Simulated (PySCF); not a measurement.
Gas-phase reaction: 3 GaH(CH3)2 + C6H6 → 3 GaH + 3 C4H8 (cyclic)

Method: PySCF energies plus ideal-gas RRHO corrections (1 bar). † marks an energy on the PBE0/def2-TZVP geometry and frequencies; other levels use their own. MP2 freezes the core. 6-31G* has spherical d functions here. All species are closed-shell singlets. B3LYP is the form with VWN-RPA correlation. Ga: all electrons, no relativistic terms. Methyl groups turn as free rotors in GaH(CH3)2. GaH(CH3)2, GaH: computed as isolated molecules; such fragments, hydroxides, amides, oligomers or adducts are transient or little studied in the gas. MP2 isn't extrapolated to the basis-set limit; its ΔH°(298 K) is 556.0 kJ in def2-SVP and 633.9 kJ in def2-TZVPP. The harmonic model lacks anharmonicity and excited electronic states, which grow with temperature; levels with a mode under 35 cm⁻¹ are left out.

```csv
level,"ΔE electronic, kJ","ΔH°(298 K), kJ","ΔS°(298 K), J/K","ΔG°(1200 K), kJ"
B3LYP/6-31G*,403,431,163,259
BLYP/def2-TZVP†,479,509,161,341
HF/6-31G*,401,437,167,262
HF/def2-TZVP†,448,478,161,310
M06-2X/def2-TZVP†,509,539,161,371
MP2/def2-TZVPP†,604,634,161,466
PBE/def2-SVP,457,483,161,313
PBE/def2-TZVP†,491,521,161,353
PBE0/def2-TZVP,489,519,161,351
r2SCAN/def2-TZVP†,577,607,161,439
ωB97M-V/def2-TZVP†,484,514,161,346
```
ΔH° is lowest at B3LYP/6-31G* and highest at MP2/def2-TZVPP†. No reference value is set beside these.
